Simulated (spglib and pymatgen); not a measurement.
## Ba$_{2}$NdSbO$_{6}$ structure problem

```
CELL_PARAMETERS angstrom
      0.00000     4.33971     4.33971
      4.33971     0.00000     4.33971
      4.33971     4.33971     0.00000
ATOMIC_POSITIONS crystal
  Ba 0.25000 0.25000 0.25000
  Ba 0.75000 0.75000 0.75000
  Nd 0.50000 0.50000 0.50000
  Sb 0.00000 0.00000 0.00000
  O  0.76763 0.76763 0.23237
  O  0.23237 0.23237 0.76763
  O  0.23237 0.76763 0.76763
  O  0.76763 0.23237 0.23237
  O  0.76763 0.23237 0.76763
  O  0.23237 0.76763 0.23237
```

Compute the reciprocal basis b1, b2, b3 (a_i·b_j = 2π δ_ij).

rows in 1/Å:
```
-0.7239   0.7239   0.7239
 0.7239  -0.7239   0.7239
 0.7239   0.7239  -0.7239
```

Zone volume 1.517 Å⁻³.

Reduce the Γ-centred 9×9×9 Monkhorst–Pack mesh by symmetry and time reversal: how many points are left?

35 of 729.

Which high-symmetry points and path would a band plot use?

One answer among several that fit: the path of Hinuma et al. (seekpath, lattice type cF2): Γ–X, X–U, K–Γ, Γ–L, L–W, W–X.

```csv
point,k1,k2,k3
Γ,0.0000,0.0000,0.0000
X,0.5000,0.0000,0.5000
U,0.6250,0.2500,0.6250
K,0.3750,0.3750,0.7500
L,0.5000,0.5000,0.5000
W,0.5000,0.2500,0.7500
```

Structure: Materials Project mp-14292, relaxed with DFT. (spglib and pymatgen; tolerance 0.01 Å.)
